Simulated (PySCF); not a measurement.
Gas-phase reaction: 2 CuH + F2 ⇌ 2 Cu + 2 HF

Energies from PySCF, thermal terms from the rigid-rotor harmonic-oscillator model, ideal gas at 1 bar. † marks an energy on the PBE0/def2-TZVP geometry and frequencies; other levels use their own. 6-31G* has spherical d functions here. Open shells (unrestricted): Cu (multiplicity 2); the rest are closed-shell singlets. Cu: all electrons, no relativistic terms. The harmonic model lacks anharmonicity and excited electronic states, which grow with temperature; levels with a mode under 35 cm⁻¹ are left out.

ΔH° and ΔS° at 298 K: HF/6-31G* -465 kJ, 85 J/K; HF/def2-TZVP† -661 kJ, 85 J/K; PBE/def2-SVP -306 kJ, 85 J/K.

Problem. With the heat capacities included, give log10 K (1 bar) at 500, 600, 1000, 1400, 1800 K from HF/6-31G*, HF/def2-TZVP†, PBE/def2-SVP.

Solution. 
```
T (K)  HF/6-31G*  HF/def2-TZVP†  PBE/def2-SVP
-----  ---------  -------------  ------------
500         53.1           73.6          36.5
600         45.1           62.1          31.2
1000        28.9           39.2          20.6
1400        22.0           29.3          16.1
1800        18.2           23.8          13.6
```
